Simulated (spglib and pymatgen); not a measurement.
Simulated powder pattern, Cu Kα, λ = 1.54184 Å (kinematic, ideal powder, no thermal factors, no anomalous dispersion; the 14 strongest lines at most, above 1 %, up to 2θ = 90°):

```tsv
2θ (°)	I/Imax (%)
17.32	26
26.25	27
26.41	13
28.16	29
29.86	100
30.00	55
38.88	35
46.23	26
46.52	47
50.91	43
51.00	22
55.27	15
56.10	17
71.27	15
```

Question: To which candidate does the pattern belong?
A) Yb2MgSe4, Fd-3m, origin choice 1 (No. 227), a = b = c = 11.7551 Å, α = β = γ = 90.00°
B) Sm4Mg7Ge6, C2/m (No. 12), a = 16.5449 Å, b = 4.4131 Å, c = 12.4694 Å, α = γ = 90.00°, β = 122.29°
C) Mg2GeSe4, Pnma (No. 62), a = 13.4995 Å, b = 7.8545 Å, c = 6.3380 Å, α = β = γ = 90.00°
D) Yb2GeSe4, P2₁/m (No. 11), a = 6.7977 Å, b = 7.0528 Å, c = 8.0278 Å, α = γ = 90.00°, β = 107.58°

Answer: C, Mg2GeSe4, Pnma (No. 62), a = 13.4995 Å, b = 7.8545 Å, c = 6.3380 Å, α = β = γ = 90.00°

Other candidates: Yb2MgSe4, DFT-relaxed, Materials Project mp-15804; Yb2GeSe4, DFT-relaxed, Materials Project mp-1103961; Sm4Mg7Ge6, DFT-relaxed, Materials Project mp-1105656.

Coordinates from mp-1192564 of the Materials Project (computed, not measured). (spglib and pymatgen; tolerance 0.01 Å.)
